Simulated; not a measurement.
C2H8AlAsO2, singlet, geometry from GFN2-xTB (such geometries of metal compounds can be far from the true shape), with bond 8-6 at 1.4 times its length; CASSCF(2,3)/STO-3G.

Input for the program:
Input for the program:
```yaml
crystal:
  periodic: [false, false, false]
  atoms:
    - {symbol: Al, position_ang: [-0.27522976, -0.37379166, -0.30059058]}
    - {symbol: As, position_ang: [0.96571950, 1.24522868, 0.94373330]}
    - {symbol: H, position_ang: [0.83102997, 0.37871203, 2.17057518]}
    - {symbol: H, position_ang: [-0.32930654, 1.92819142, 1.30552448]}
    - {symbol: O, position_ang: [-1.44656548, 0.23146835, -1.30974127]}
    - {symbol: C, position_ang: [-2.44637820, 0.65443434, -2.18843536]}
    - {symbol: H, position_ang: [-3.17655532, 1.26761875, -1.65346571]}
    - {symbol: H, position_ang: [-1.83007388, 1.48731177, -3.31456541]}
    - {symbol: H, position_ang: [-2.95952881, -0.20563455, -2.62556025]}
    - {symbol: O, position_ang: [0.15451440, -1.96039702, -0.06741298]}
    - {symbol: C, position_ang: [0.45717179, -3.31729799, 0.06625477]}
    - {symbol: H, position_ang: [1.46066803, -3.51362539, -0.31993095]}
    - {symbol: H, position_ang: [0.42120367, -3.60412636, 1.12068486]}
    - {symbol: H, position_ang: [-0.26045945, -3.92512647, -0.49021783]}
basis:
  gaussian:
    orbitals: STO-3G
hamiltonian:
  xc: hf
magnetization: {spin_polarized: false}
correlation: {active_space: {window: {electrons: 2, orbitals: 3}}}
```

What the program printed (banner, timings and long lists left out):

```
Functional definition: HF
673 factors; integrals over basis functions are off by at most 5.1e-5 eV
mean field evaluation 1: about -72798.5214 eV, gradient 3.2e1 eV
mean field evaluation 2: about -72798.7272 eV, gradient 3.2e1 eV
mean field evaluation 4: about -72802.3460 eV, gradient 1.7e0 eV
mean field evaluation 8: about -72802.3607 eV, gradient 4.7e-4 eV
mean field -72802.36066492 eV, -2675.4374072236 hartree, gradient 1.6e-6 eV, S^2 0.000000; 0 other end points of the search recorded, 0 dependent functions left out
reference -72802.36066492 eV, -2675.4374072236 hartree; 41, 41 occupied and 14, 14 virtual orbitals, 673 factors
state -72803.43400578 eV, -2675.4768517725 hartree
Total energy: -72803.43400578 eV, -2675.4768517725 hartree
```
